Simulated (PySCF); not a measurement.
Gas-phase reaction: ZnH2 + 2 Cl = Zn + 2 HCl

Energies from PySCF (xtb for GFN2), thermal terms from the rigid-rotor harmonic-oscillator model, ideal gas at 1 bar. † marks an energy on the PBE0/def2-TZVP geometry and frequencies; other levels use their own. CCSD(T) freezes the core. Open shells (unrestricted): Cl (multiplicity 2, electronic degeneracy 6); the rest are closed-shell singlets. GFN2 has no spin-polarisation term. Spin-orbit splitting is ignored; it lowers the true energy and changes the entropy of Cl. Zn: all electrons, no relativistic terms. ZnH2: computed as isolated molecules; such fragments, hydroxides, amides, oligomers or adducts are transient or little studied in the gas. CCSD(T) isn't extrapolated to the basis-set limit; its ΔH°(298 K) is -402.9 kJ in def2-SVP and -432.7 kJ in def2-TZVPP. The harmonic model lacks anharmonicity and excited electronic states, which grow with temperature; levels with a mode under 35 cm⁻¹ are left out.

ΔH° and ΔS° at 298 K: BLYP/def2-TZVP† -446 kJ, -3 J/K; CCSD(T)/def2-SVP† -403 kJ, -3 J/K; GFN2-xTB -277 kJ, -7 J/K; HF/def2-TZVP† -309 kJ, -3 J/K; M06-2X/def2-TZVP† -456 kJ, -3 J/K; PBE0/def2-TZVP -440 kJ, -3 J/K.

With the heat capacities included, give log10 K (1 bar) at 500, 1200, 1400, 1600, 2500 K from BLYP/def2-TZVP†, CCSD(T)/def2-SVP†, GFN2-xTB, HF/def2-TZVP†, M06-2X/def2-TZVP†, PBE0/def2-TZVP.


```csv
T (K),BLYP/def2-TZVP†,CCSD(T)/def2-SVP†,GFN2-xTB,HF/def2-TZVP†,M06-2X/def2-TZVP†,PBE0/def2-TZVP
500,46.4,41.9,28.5,32.1,47.5,45.8
1200,19.1,17.2,11.4,13.1,19.5,18.8
1400,16.2,14.6,9.6,11.1,16.6,16.0
1600,14.1,12.7,8.3,9.6,14.4,13.9
2500,8.7,7.8,4.8,5.8,8.9,8.5
```
